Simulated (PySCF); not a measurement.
Gas-phase reaction: 2 GaH₃ + 2 O₂ = Ga₂O + 3 H₂O

Computed with PySCF and rigid-rotor harmonic-oscillator thermochemistry at 1 bar. † marks an energy on the PBE0/def2-TZVP geometry and frequencies; other levels use their own. MP2 and CCSD(T) freeze the core. Open shells (unrestricted): O₂ (multiplicity 3); the rest are closed-shell singlets. Ga: all electrons, no relativistic terms. GaH₃: computed as isolated molecules; such fragments, hydroxides, amides, oligomers or adducts are transient or little studied in the gas. MP2 isn't extrapolated to the basis-set limit. CCSD(T) isn't extrapolated to the basis-set limit.

| level | ΔH°(298 K), kJ |
|---|---|
| BLYP/def2-TZVP† | -992 |
| CCSD(T)/def2-SVP† | ___ |
| HF/def2-TZVP† | ___ |
| MP2/def2-SVP† | -978 |
| MP2/def2-TZVPP† | -1105 |
| PBE/def2-SVP | -888 |
| PBE/def2-TZVP† | ___ |
| PBE0/def2-SVP† | -912 |
| r2SCAN/def2-TZVP† | -948 |
| ωB97M-V/def2-TZVP† | ___ |

Problem. Complete the blanks.

Solution. 
- CCSD(T)/def2-SVP†, ΔH°(298 K), kJ: -952
- HF/def2-TZVP†, ΔH°(298 K), kJ: -877
- PBE/def2-TZVP†, ΔH°(298 K), kJ: -969
- ωB97M-V/def2-TZVP†, ΔH°(298 K), kJ: -1025
